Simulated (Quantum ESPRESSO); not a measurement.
```yaml
crystal:
  lattice:
    - [-2.39558, 2.39558, 5.69294]
    - [2.39558, -2.39558, 5.69294]
    - [2.39558, 2.39558, -5.69294]
  atoms:
    - { symbol: Na, position: [0.50000, 0.50000, 0.00000] }
    - { symbol: Na, position: [0.25000, 0.75000, 0.50000] }
    - { symbol: La, position: [0.00000, 0.00000, 0.00000] }
    - { symbol: La, position: [0.75000, 0.25000, 0.50000] }
    - { symbol: O, position: [0.21654, 0.21654, 0.00000] }
    - { symbol: O, position: [0.96654, 0.46654, 0.50000] }
    - { symbol: O, position: [0.53346, 0.03346, 0.50000] }
    - { symbol: O, position: [0.78346, 0.78346, 0.00000] }
```
The cell comes from the Materials Project (a computed structure). It is NaLaO2 in I4₁/amd; whether this form has been observed was not checked. Stability against distortions was not tested. The run has no spin polarisation.

A lattice sum over point charges, one formal value an element (Na +1, La +3, O -2), with no Sternheimer factor, costs far less than a self-consistent run. Taken along the main axis of each site's self-consistent tensor, it gives:

```csv
site,"V along that axis, point charges (a.u.)"
"Na (atoms 1, 2)",0.032
```

Task: How do the values of a PBE PAW density (pw.x of a modified build of Quantum ESPRESSO, JTH datasets) with the all-electron reconstruction of Petrilli and co-workers compare?

Result: 
```csv
site,"Vzz, PAW (a.u.)",PAW over point charges
Na,0.224,6.9
```
  Cores are frozen. Against all-electron runs on small test molecules, this scheme's |Vzz| missed by −2 to +6 % on O. Na had no test against all-electron runs.
